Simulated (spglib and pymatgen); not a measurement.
Space group Fm-3m (No. 225); a = b = c = 6.494 Å, α = β = γ = 90.00°

```
atom  site  symmetry       x       y       z
----  ----  --------  ------  ------  ------
La      4a      m-3m  0.0000  0.0000  0.0000
Te      4b      m-3m  0.5000  0.5000  0.5000
```

### Question
Compute the powder pattern for Cu Kα radiation (λ = 1.54184 Å).

### Answer
Simulated powder pattern, Cu Kα, λ = 1.54184 Å (kinematic, ideal powder, no thermal factors, no anomalous dispersion; the 30 strongest lines at most, above 1 %, up to 2θ = 90°):

```tsv
2θ (°)	d (Å)	I/Imax (%)	hkl
27.47	3.247	100	(200)
39.24	2.296	77	(220)
48.56	1.875	28	(222)
56.70	1.624	13	(400)
64.13	1.452	36	(420)
71.12	1.326	26	(422)
84.37	1.148	8.5	(440)
```

The structure is the DFT-relaxed one (GGA, GGA+U or r2SCAN) of Materials Project entry mp-1560. (spglib and pymatgen; tolerance 0.01 Å.)
